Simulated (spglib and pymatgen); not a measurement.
Simulated powder pattern, Cu Kα1, λ = 1.54056 Å (kinematic, ideal powder, no thermal factors, no anomalous dispersion; the 14 strongest lines at most, above 1 %, up to 2θ = 90°):

| 2θ (°) | I/Imax (%) |
|---|---|
| 19.87 | 36 |
| 24.29 | 33 |
| 25.48 | 74 |
| 26.24 | 63 |
| 27.20 | 97 |
| 27.27 | 31 |
| 28.95 | 86 |
| 29.32 | 43 |
| 30.86 | 100 |
| 31.80 | 33 |
| 38.86 | 87 |
| 45.14 | 45 |
| 51.29 | 33 |
| 54.52 | 30 |

Q: Pick the candidate that matches the pattern.
A. Tl4SiS4, Cc (No. 9), a = 12.7434 Å, b = 11.4233 Å, c = 7.6560 Å, α = γ = 90.00°, β = 113.69°
B. TlCr3S5, C2/m (No. 12), a = 19.5170 Å, b = 3.5034 Å, c = 12.0933 Å, α = γ = 90.00°, β = 122.40°
C. Tl2Cu2S3, Pnma (No. 62), a = 12.7155 Å, b = 4.0137 Å, c = 12.5407 Å, α = β = γ = 90.00°
D. Ta3(CuS3)2, Cmc2₁ (No. 36), a = 3.3617 Å, b = 17.4385 Å, c = 13.0074 Å, α = β = γ = 90.00°

A: C, Tl2Cu2S3, Pnma (No. 62), a = 12.7155 Å, b = 4.0137 Å, c = 12.5407 Å, α = β = γ = 90.00°

Other candidates: TlCr3S5, DFT-relaxed, Materials Project mp-542443; Ta3(CuS3)2, DFT-relaxed, Materials Project mp-1218053; Tl4SiS4, DFT-relaxed, Materials Project mp-8479.

Structure: Materials Project mp-1192902, relaxed with DFT. Worked out with spglib and pymatgen to 0.01 Å.
